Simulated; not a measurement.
A thermal frame of SiC (zinc blende; 3C polytype), cell Si32C32, with the crystal as the starting point [in the run: it stayed crystalline; mean temperature 299 K (target 300 K); density 3.20 g/cm³], from MD with PBEsol at 300 K. DFT level: PBEsol (plane waves, PAW).

```yaml
plane_wave_cutoff: 420 eV
k-points: Γ only
Fermi-Dirac width: 0.026 eV
spin: not polarised; no spin-orbit coupling
```

A check of the k-sampling: on the last frame of the same run a denser mesh moved the PBEsol forces by 0.033 eV/Å rms, the static pressure by -0.27 GPa and the free energy by -66 meV/atom.

```
CELL_PARAMETERS angstrom
      8.73369     0.00000     0.00000
      0.00000     8.73369     0.00000
      0.00000     0.00000     8.73369
ATOMIC_POSITIONS crystal
  Si 0.99037 0.01106 0.98650
  C  0.11641 0.13479 0.36886
  Si 0.99597 0.26498 0.24443
  C  0.11603 0.39405 0.12309
  Si 0.24318 0.01863 0.24153
  C  0.37106 0.13667 0.10493
  Si 0.24107 0.26874 0.99575
  C  0.37013 0.38342 0.36226
  Si 0.99322 0.00926 0.48513
  C  0.11763 0.14258 0.86160
  Si 0.99437 0.26148 0.74575
  C  0.12228 0.38497 0.61407
  Si 0.24326 0.02074 0.73561
  C  0.37577 0.13363 0.61896
  Si 0.24541 0.25558 0.49132
  C  0.37242 0.39707 0.86587
  Si 0.99136 0.51252 0.98079
  C  0.12159 0.64169 0.36541
  Si 0.99058 0.75766 0.24480
  C  0.11039 0.88910 0.12040
  Si 0.25023 0.51687 0.23179
  C  0.37021 0.63463 0.11010
  Si 0.24376 0.76652 0.99755
  C  0.37038 0.88782 0.36214
  Si 0.00877 0.51050 0.48922
  C  0.12491 0.63560 0.86453
  Si 0.99215 0.75689 0.73827
  C  0.11519 0.89072 0.61477
  Si 0.24775 0.51053 0.73816
  C  0.36921 0.63674 0.61147
  Si 0.23758 0.76592 0.48505
  C  0.36034 0.88457 0.86330
  Si 0.49370 0.00729 0.98966
  C  0.62019 0.13548 0.37015
  Si 0.49304 0.25990 0.23092
  C  0.62093 0.38283 0.10966
  Si 0.73733 0.01172 0.24108
  C  0.87672 0.13575 0.11392
  Si 0.74845 0.26488 0.99215
  C  0.87824 0.39496 0.36591
  Si 0.50336 0.00536 0.49040
  C  0.61569 0.14045 0.86600
  Si 0.49439 0.26509 0.73879
  C  0.62423 0.39098 0.60969
  Si 0.74230 0.01692 0.74014
  C  0.87114 0.14044 0.61081
  Si 0.74928 0.26829 0.49042
  C  0.86070 0.38348 0.86174
  Si 0.49473 0.51299 0.98721
  C  0.61506 0.63863 0.36122
  Si 0.48555 0.76906 0.23999
  C  0.61188 0.88416 0.11105
  Si 0.73985 0.51213 0.23639
  C  0.87353 0.63876 0.11259
  Si 0.74990 0.75939 0.99094
  C  0.86761 0.88209 0.35615
  Si 0.49182 0.50932 0.48297
  C  0.61568 0.63790 0.86983
  Si 0.49389 0.75613 0.73596
  C  0.61433 0.88426 0.62005
  Si 0.74114 0.51168 0.73779
  C  0.86984 0.62783 0.60551
  Si 0.74006 0.74953 0.48707
  C  0.87162 0.87776 0.86160
```

Forces from the machine-learned potential CHGNet 0.3.0 on some atoms (eV/Å):

```json
[
 {"atom": "C4", "Fx Fy Fz": "0.100 -0.325 -0.974"},
 {"atom": "C8", "Fx Fy Fz": "-0.224 -0.098 -0.278"},
 {"atom": "Si9", "Fx Fy Fz": "-0.600 -0.121 0.273"},
 {"atom": "C12", "Fx Fy Fz": "0.223 -0.255 0.397"},
 {"atom": "Si19", "Fx Fy Fz": "0.361 0.222 -0.605"},
 {"atom": "C20", "Fx Fy Fz": "0.812 0.049 -0.276"},
 {"atom": "Si21", "Fx Fy Fz": "-0.392 -0.340 0.971"},
 {"atom": "C28", "Fx Fy Fz": "0.131 -0.256 -0.031"},
 {"atom": "C34", "Fx Fy Fz": "-0.003 0.507 -0.645"},
 {"atom": "Si35", "Fx Fy Fz": "0.239 -0.132 0.808"},
 {"atom": "C42", "Fx Fy Fz": "0.416 -0.213 -0.018"},
 {"atom": "Si43", "Fx Fy Fz": "0.217 0.181 0.139"},
 {"atom": "C52", "Fx Fy Fz": "0.852 0.109 0.266"},
 {"atom": "C56", "Fx Fy Fz": "-0.723 0.328 1.121"},
 {"atom": "C58", "Fx Fy Fz": "0.723 -0.009 -0.654"},
 {"atom": "Si63", "Fx Fy Fz": "0.341 1.078 0.150"}
]
```

**Question.** Give the DFT forces on the same atoms (eV/Å), the static pressure (no kinetic part), the Kohn-Sham gap at the supercell's Γ point.

**Answer.** 
```csv
atom,Fx Fy Fz
C4,0.206 -0.661 -1.538
C8,-0.442 -0.139 -0.642
Si9,-0.951 -0.182 0.597
C12,0.371 -0.343 0.723
Si19,0.609 0.523 -1.226
C20,1.276 -0.097 -0.260
Si21,-0.933 -0.557 1.816
C28,0.199 -0.334 -0.267
C34,0.115 0.762 -1.001
Si35,0.405 -0.203 1.296
C42,0.821 -0.385 0.231
Si43,0.398 0.214 0.261
C52,1.211 0.351 0.607
C56,-1.097 0.381 1.804
C58,1.200 -0.064 -1.047
Si63,0.765 1.899 0.287
```
* **static pressure (no kinetic part)**: -0.53 GPa
* **Kohn-Sham gap at the supercell's Γ point**: 1.11 eV
